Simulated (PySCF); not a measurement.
Gas-phase reaction: 2 SO3 = 2 SO2 + O2

Method: PySCF energies plus ideal-gas RRHO corrections (1 bar). 'Table' is the NASA 1993 thermochemical table (part measured, part estimated). † marks an energy on the PBE0/def2-TZVP geometry and frequencies; other levels use their own. MP2 freezes the core. 6-31G* has spherical d functions here. Open shells (unrestricted): O2 (multiplicity 3); the rest are closed-shell singlets. B3LYP is the form with VWN-RPA correlation. MP2 isn't extrapolated to the basis-set limit; its ΔH°(298 K) is 45.5 kJ in def2-SVP and 224.2 kJ in def2-TZVPP. The harmonic model lacks anharmonicity and excited electronic states, which grow with temperature; levels with a mode under 35 cm⁻¹ are left out.

| level | ΔH°(298 K), kJ | minus table | ΔG°(1600 K), kJ |
|---|---|---|---|
| table | 197.8 | - | -100.2 |
| B3LYP/6-31G* | 52.5 | -145.3 | -239.3 |
| MP2/def2-SVP† | 45.5 | -152.3 | -252.0 |
| PBE/def2-TZVP† | 185.1 | -12.7 | -112.4 |
| PBE0/def2-TZVP | 198.2 | 0.4 | -99.3 |
| ωB97X-V/def2-TZVP† | 185.9 | -11.9 | -111.6 |
